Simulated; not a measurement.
A relaxation of the atoms of Cr (P4/nmm, 2 atoms in the cell) with the program.

Computed with PBE (plane waves, PAW).

The change in words: one atom moved by 0.15 angstrom; relax: default → atoms; relax.f_tol: default → 0.01 eV/Å. Reference geometry:
```
CELL_PARAMETERS angstrom
      2.87136     0.00000     0.00000
      0.00000     2.87136     0.00000
      0.00000     0.00000     2.87136
ATOMIC_POSITIONS crystal
  Cr 0.00000 0.00000 0.00000
  Cr 0.50000 0.50000 0.50000
```
Moments meant for the start (each program seeds them in its own way; μB, in the order of the atoms Cr Cr): 1.5 -1.5.

Reference input (self-consistent single point, DFT, PBE, plane waves, default PAW files): basis.ecutwfc = 420 eV; kpoints.mp_grid.grid = 11 11 11; hamiltonian.xc = pbe; hamiltonian.pseudopotentials = {kind: paw} (the program's default PAW files); magnetization.spin_polarized = true; scf.occupations.method = fermi_dirac; scf.occupations.width = 0.1 eV. This run's input differs from it in these lines:

```diff
@@ -6,3 +6,3 @@
   atoms:
-    - { symbol: Cr, position_ang: [0.000000, 0.000000, 0.000000], spin: 1.5 }
+    - { symbol: Cr, position_ang: [0.000000, 0.000000, 0.150000], spin: 1.5 }
     - { symbol: Cr, position_ang: [1.435680, 1.435680, 1.435680], spin: -1.5 }
@@ -19,2 +19,4 @@
   occupations: { method: fermi_dirac, width: 0.1 }
+relax:
+  f_tol: 0.01
 output:
```

The program printed (abridged):

```
   [... SCF lines of the steps left out ...]
relax step   1: F+E_penalty+E_count = -6755.44594243 eV  Δ(F+E_penalty+E_count) = +0.000e0 eV  max|allowed force component| = 9.005e-1 eV/Å  Δτ_max = 0.0000 Å  (11 SCF iters, dr2 threshold 2.50e-6 eV, accepted)
relax step   2: F+E_penalty+E_count = -6755.48014600 eV  Δ(F+E_penalty+E_count) = -3.420e-2 eV  max|allowed force component| = 6.197e-1 eV/Å  Δτ_max = 0.0225 Å  (9 SCF iters, dr2 threshold 5.07e-5 eV, accepted)
relax step   3: F+E_penalty+E_count = -6755.51210618 eV  Δ(F+E_penalty+E_count) = -3.196e-2 eV  max|allowed force component| = 3.875e-5 eV/Å  Δτ_max = 0.0525 Å  (9 SCF iters, dr2 threshold 2.40e-5 eV, accepted)
relax step   4: F+E_penalty+E_count = -6755.51210924 eV  Δ(F+E_penalty+E_count) = -3.061e-6 eV  max|allowed force component| = 1.395e-5 eV/Å  Δτ_max = 0.0000 Å  (4 SCF iters, accepted)
the relaxation is at rest under the 8 symmetry operations that the run kept from its start: a minimum is not shown …
the relaxation's final electronic state is not compared with the one that a single-point calculation of its input finds at the relaxed geometry …
Stability not checked: this state was not tested for a lower state beside it, because too few of the mixer's solves of this state at the end of the SCF gave a …
Magnetization: -0.0000 μB (14.0000 up, 14.0000 down)
   [... lines left out ...]
Absolute magnetization: 2.1495 μB (∫|ρ↑−ρ↓|, with the PAW one-centre terms)
Free energy (F): -6755.512109 eV
Fermi energy:    18.880329 eV
   [... lines left out ...]
--- Relaxed structure (4 steps of the walk, 4 accepted, 0 SCFs on fresh bases) ---
  F+E_penalty+E_count = -6755.51210924 eV   max|allowed force component| = 1.395e-5 eV/Å
  atoms:
    - { symbol: Cr, position: [-1.6768447220021484e-35, 0.0, 0.026120392754962807] }
    - { symbol: Cr, position: [0.4999999999999999, 0.4999999999999999, 0.5261196607388517] }
```

The run converged. 

Summary of the result:
```
Item                                                    Result
-----------------------------------------------  -------------
Free energy E − TS (on the zero of these files)  -6755.5121 eV
Fermi level (on the code's own zero)                  18.88 eV
Pressure                                             -1.42 GPa
Size of the cell's spin moment                         0.00 μB
Relaxation steps                                             4
```

The starting cell has typed, rounded lattice constants, without a prior relaxation at this level. Its lattice was rescaled by up to half a per cent. For this run, on top of that: one atom moved by 0.15 angstrom. The magnetic order is the one reached from the typed start; others were not searched systematically. The relaxation keeps the symmetry of its start, so its end need not be a minimum. The program's pressure includes its estimate of the finite-basis (Pulay) stress.

Cost on one core of a shared machine: roughly 50 s.

Keys are those of the program.
